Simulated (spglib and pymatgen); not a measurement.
The cell below is in an arbitrary setting: basis, origin, orientation and order of atoms are not standard.

```
TiGaNi
1.0
   -3.38059    -5.85534     3.09539
    3.38059     5.85534     0.00000
   -3.38059     5.85534     0.00000
Ga Ni Ti
3 3 3
Direct
  0.56491   0.23530   0.03128
  0.56491   0.50904   0.48380
  0.56491   0.96156   0.75754
  0.06491   0.73530   0.75754
  0.56491   0.90196   0.42421
  0.56491   0.56863   0.09088
  0.06491   0.34325   0.14959
  0.06491   0.73530   0.36549
  0.06491   0.12735   0.75754
```

Q: Find the space group, the conventional cell and the occupied Wyckoff positions.

A: Hexagonal, point group -6m2, Pearson symbol hP9; the primitive cell holds 9 atoms. Sites, in one of the equivalent choices of origin:

Space group P-62m (No. 189); a = b = 6.7612 Å, c = 3.0954 Å, α = β = 90.00°, γ = 120.00°

| atom | site | symmetry | x | y | z |
|---|---|---|---|---|---|
| Ti | 3g | m2m | 0.3921 | 0.3921 | 0.5000 |
| Ga | 3f | m2m | 0.0000 | 0.2737 | 0.0000 |
| Ni | 1b | -62m | 0.0000 | 0.0000 | 0.5000 |
| Ni | 2c | -6.. | 0.3333 | 0.6667 | 0.0000 |

The structure is the DFT-relaxed one (GGA, GGA+U or r2SCAN) of Materials Project entry mp-30656. By spglib and pymatgen, symprec 0.01 Å.
